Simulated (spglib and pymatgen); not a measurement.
## Sm$_{2}$Ge$_{2}$Rh: one structure

```
Sm2Ge2Rh
1.0
    5.34448    -2.17248     0.00000
    5.34448     2.17248     0.00000
   -4.87240     0.00000     9.34183
Sm Ge Rh
4 4 2
Direct
  0.98767   0.98767   0.66777
  0.01233   0.01233   0.33223
  0.80890   0.80890   0.88194
  0.19110   0.19110   0.11806
  0.64638   0.64638   0.55704
  0.35362   0.35362   0.44296
  0.51519   0.51519   0.88396
  0.48481   0.48481   0.11604
  0.73089   0.73089   0.34038
  0.26911   0.26911   0.65962
```

Question: Give the reciprocal lattice vectors (with 2π) and the volume of the Brillouin zone.

Answer: rows in 1/Å:
```
 0.5878  -1.4461   0.3066
 0.5878   1.4461   0.3066
 0.0000   0.0000   0.6726
```

Zone volume 1.143 Å⁻³.

Question: Reduce the Γ-centred 12×12×6 Monkhorst–Pack mesh by symmetry and time reversal: how many points are left?

Answer: 242 of 864.

Coordinates from mp-1206581 of the Materials Project (computed, not measured). By spglib and pymatgen, symprec 0.01 Å.
